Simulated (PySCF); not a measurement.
C2H6O2Si2, SMILES [SiH2]1[SiH2]OC=CO1.

Geometry: B3LYP-D3(BJ)/def2-SVP. This is a generated structure with no PubChem entry under its InChIKey; it may be hypothetical.

Two levels are set side by side: PBE/def2-TZVP (PySCF) and CAM-B3LYP/def2-TZVP (PySCF). Same geometry, gas phase. Differences are taken from unrounded values.

```
quantity                     CAM-B3LYP
---------------------------  ---------
orbital gap (eV)                  7.79
highest occupied level (eV)      -7.60
lowest empty level (eV)           0.18
dipole moment (D)                 0.76
mean polarisability (bohr³)       78.1
```

Problem. What does PBE give, and how far is it from CAM-B3LYP? (Estimate from the structure and the level; the computed values follow.)

Solution. 
```json
[
 {"quantity": "orbital gap (eV)", "PBE": "3.38", "PBE minus CAM-B3LYP": "-4.41"},
 {"quantity": "highest occupied level (eV)", "PBE": "-5.11", "PBE minus CAM-B3LYP": "2.49"},
 {"quantity": "lowest empty level (eV)", "PBE": "-1.73", "PBE minus CAM-B3LYP": "-1.92"},
 {"quantity": "dipole moment (D)", "PBE": "0.63", "PBE minus CAM-B3LYP": "-0.12"},
 {"quantity": "mean polarisability (bohr³)", "PBE": "82.5", "PBE minus CAM-B3LYP": "4.5"}
]
```

PBE's occupied levels lie high since its potential decays too fast outside the molecule; exact exchange lowers them and widens the gap. PBE's more diffuse valence density responds more strongly to a field. Differences between two approximate levels are no errors against the true value.

Rough cost on one machine, each run with all the roots and properties that it gave: CAM-B3LYP against PBE within a factor of 2.
